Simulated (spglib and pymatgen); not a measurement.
# Rb₂LiScF₆: a form to analyse

A powder of Rb$_{2}$LiScF$_{6}$ is cubic.

Simulated powder pattern, Fe Kα, λ = 1.93735 Å (kinematic, ideal powder, no thermal factors, no anomalous dispersion; the 18 strongest lines at most, above 1 %, up to 2θ = 90°):

```csv
2θ (°),I/Imax (%)
22.86,16
26.45,23
37.76,100
44.60,5.3
46.70,64
54.47,59
59.83,1.4
61.55,11
68.18,38
72.95,2.4
80.66,35
85.19,2.1
86.70,6.8
```

**Question.** Index the lines and give the lattice centring and cell parameters.

**Answer.** With 1/d² = (h² + k² + l²)/a², the values of sin²θ stand in the ratios 3 : 4 : 8 : 11 : 12 : 16 : 19 : 20 : 24 : 27 : 32 : 35 : 36. Centring F, a = b = c = 8.467 Å, α = β = γ = 90.00°. Lines: 22.86° (111), 26.45° (200), 37.76° (220), 44.60° (311), 46.70° (222), 54.47° (400), 59.83° (331), 61.55° (420), 68.18° (422), 72.95° (511)+(333), 80.66° (440), 85.19° (531), 86.70° (442)+(600). The structure behind the pattern has space group Fm-3m (No. 225); the lines alone need not fix it.

Structure: Materials Project mp-1113703, relaxed with DFT. By spglib and pymatgen, symprec 0.01 Å.
